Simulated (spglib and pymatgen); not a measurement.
Film: SnPd, Pnma (No. 62), a = 6.0046 Å, b = 4.0062 Å, c = 6.5018 Å, α = β = γ = 90.00°.

Substrate: TiO2, P4₂/mnm (No. 136), a = b = 4.5998 Å, c = 2.9592 Å, α = β = γ = 90.00°; face (110).

Task: How well do low-index faces of SnPd match TiO2 (110)? Give a small common cell within about 3 % in length and 1 % in angle.

Result: One answer among several that fit: lattice matching after Zur and McGill, cells up to 250 Å², about 3 % in length and 1 % in angle, strain as put on the film; geometry alone, chemistry at the interface ignored.

```tsv
film face	film meshes	substrate meshes	area (Å²)	side 1 (Å)	side 2 (Å)	angle (°)	strain 1 (%)	strain 2 (%)
(100)	3	4	77.0	6.51	11.84	90.0	+0.1	-1.5
(010)	1	2	38.5	5.92	6.51	90.0	-1.4	+0.1
(001)	5	6	115.5	5.92	19.52	90.0	-1.4	-2.6
(110)	2	5	96.3	6.51	14.80	90.0	+0.1	+2.5
```

TiO2: Coordinates from mp-2657 of the Materials Project (computed, not measured).

Coordinates from mp-2369 of the Materials Project (computed, not measured). By spglib and pymatgen, symprec 0.01 Å.
